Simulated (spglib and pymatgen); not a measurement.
Data:

```
LiIn3
1.0
    4.49285     0.00000     0.00000
    0.00000     4.49285     0.00000
    0.00000     0.00000     4.49285
Li In
1 3
Direct
  0.50000   0.50000   0.50000
  0.50000   0.00000   0.00000
  0.00000   0.50000   0.00000
  0.00000   0.00000   0.50000
```

Problem. Find the space group, the conventional cell and the occupied Wyckoff positions.

Solution. Cubic, point group m-3m, Pearson symbol cP4, Cu3Au type structure; the primitive cell holds 4 atoms. Sites, in one of the equivalent choices of origin:

Space group Pm-3m (No. 221); a = b = c = 4.4928 Å, α = β = γ = 90.00°

| atom | site | symmetry | x | y | z |
|---|---|---|---|---|---|
| Li | 1b | m-3m | 0.5000 | 0.5000 | 0.5000 |
| In | 3d | 4/mm.m | 0.0000 | 0.0000 | 0.5000 |

Coordinates from mp-863027 of the Materials Project (computed, not measured). Worked out with spglib and pymatgen to 0.01 Å.
